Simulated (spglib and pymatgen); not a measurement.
## Cr$_{2}$(CN$_{2}$)$_{3}$ in R-3c

```cif
data_C18Cr12N36
_chemical_formula_sum 'Cr12 C18 N36'
_space_group_name_H-M_alt 'R-3c :H'
_space_group_IT_number 167
_space_group_name_Hall '-R 3 2"c'
_cell_length_a 5.52864
_cell_length_b 5.52864
_cell_length_c 28.17035
_cell_angle_alpha 90.000
_cell_angle_beta 90.000
_cell_angle_gamma 120.000
loop_
_atom_site_label
_atom_site_type_symbol
_atom_site_symmetry_multiplicity
_atom_site_Wyckoff_symbol
_atom_site_fract_x
_atom_site_fract_y
_atom_site_fract_z
_atom_site_occupancy
Cr1 Cr 12 c 0.00000 0.00000 0.16504 1
C1 C 18 e 0.31739 0.31739 0.75000 1
N1 N 36 f 0.33609 0.04922 0.20712 1
```

### Question
How many optical modes are there at Γ, of which symmetry, and which show in IR and Raman spectra?

### Answer
Point group -3m, 22 atoms in the primitive cell, 66 modes. Γ = 5A1g + 6A2g + 11Eg + 5A1u + 6A2u + 11Eu. Acoustic: A2u + Eu. IR active: 5A2u + 10Eu. Raman active: 5A1g + 11Eg. Silent: 6A2g + 5A1u. (Labels as in phonopy's character tables, standard setting.)

Coordinates from mp-1190798 of the Materials Project (computed, not measured). Worked out with spglib and pymatgen to 0.01 Å.
